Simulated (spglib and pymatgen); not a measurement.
## Sm2(SO4)3 structure problem

The cell below is in an arbitrary setting: basis, origin, orientation and order of atoms are not standard.

```yaml
crystal:
  lattice:
    - [6.12912, 0.02023, 9.31797]
    - [10.54056, -0.33503, 4.12507]
    - [15.38408, 6.00476, 11.91856]
  atoms:
    - { symbol: O, position: [0.09738, 0.43808, 0.15592] }
    - { symbol: O, position: [0.77188, 0.06738, 0.60502] }
    - { symbol: O, position: [0.62598, 0.57728, 0.91842] }
    - { symbol: O, position: [0.94438, 0.50408, 0.59982] }
    - { symbol: O, position: [0.16608, 0.05398, 0.23982] }
    - { symbol: O, position: [0.29848, 0.92158, 0.88422] }
    - { symbol: O, position: [0.47298, 0.64328, 0.36232] }
    - { symbol: O, position: [0.68258, 0.85288, 0.65272] }
    - { symbol: O, position: [0.74858, 0.69988, 0.29582] }
    - { symbol: O, position: [0.48958, 0.91388, 0.99512] }
    - { symbol: O, position: [0.40428, 0.02738, 0.27842] }
    - { symbol: O, position: [0.08078, 0.16748, 0.52312] }
    - { symbol: O, position: [0.25848, 0.55398, 0.61842] }
    - { symbol: O, position: [0.88778, 0.22848, 0.86552] }
    - { symbol: O, position: [0.01758, 0.88228, 0.27802] }
    - { symbol: O, position: [0.27188, 0.15978, 0.63402] }
    - { symbol: O, position: [0.44358, 0.30828, 0.35202] }
    - { symbol: O, position: [0.55278, 0.19908, 0.24022] }
    - { symbol: O, position: [0.12678, 0.77308, 0.16622] }
    - { symbol: O, position: [0.31188, 0.52738, 0.89982] }
    - { symbol: O, position: [0.82178, 0.38148, 0.22242] }
    - { symbol: O, position: [0.79848, 0.01398, 0.91322] }
    - { symbol: O, position: [0.15838, 0.24508, 0.94552] }
    - { symbol: O, position: [0.41198, 0.83628, 0.57272] }
    - { symbol: S, position: [0.10748, 0.35538, 0.12432] }
    - { symbol: S, position: [0.46288, 0.72598, 0.39392] }
    - { symbol: S, position: [0.36638, 0.12188, 0.42792] }
    - { symbol: S, position: [0.20398, 0.95948, 0.09032] }
    - { symbol: S, position: [0.97048, 0.21838, 0.76132] }
    - { symbol: S, position: [0.59988, 0.86298, 0.75692] }
    - { symbol: Sm, position: [0.43008, 0.68538, 0.24622] }
    - { symbol: Sm, position: [0.92988, 0.18558, 0.98242] }
    - { symbol: Sm, position: [0.14028, 0.39598, 0.27202] }
    - { symbol: Sm, position: [0.64048, 0.89578, 0.53582] }
```

Q: Find the space group, the conventional cell and the occupied Wyckoff positions.

A: Monoclinic, point group 2/m, Pearson symbol mS68; the primitive cell holds 34 atoms. Sites, in one of the equivalent choices of origin:

Space group C2/c (No. 15); a = 21.299 Å, b = 6.627 Å, c = 6.823 Å, α = γ = 90.00°, β = 107.09°

```json
[
 {"atom": "Sm", "site": "8f", "symmetry": "1", "x": "0.1319", "y": "0.1448", "z": "0.6318"},
 {"atom": "S", "site": "8f", "symmetry": "1", "x": "0.1837", "y": "0.3185", "z": "0.1799"},
 {"atom": "S", "site": "4e", "symmetry": "2", "x": "0.0000", "y": "0.1688", "z": "0.7500"},
 {"atom": "O", "site": "8f", "symmetry": "1", "x": "0.1520", "y": "0.1887", "z": "0.3041"},
 {"atom": "O", "site": "8f", "symmetry": "1", "x": "0.3222", "y": "0.3029", "z": "0.0060"},
 {"atom": "O", "site": "8f", "symmetry": "1", "x": "0.3526", "y": "0.0067", "z": "0.3726"},
 {"atom": "O", "site": "8f", "symmetry": "1", "x": "0.2516", "y": "0.3548", "z": "0.2942"},
 {"atom": "O", "site": "8f", "symmetry": "1", "x": "0.0559", "y": "0.0370", "z": "0.8605"},
 {"atom": "O", "site": "8f", "symmetry": "1", "x": "0.0248", "y": "0.7112", "z": "0.1092"}
]
```

Structure: Materials Project mp-1208980, relaxed with DFT. Worked out with spglib and pymatgen to 0.01 Å.
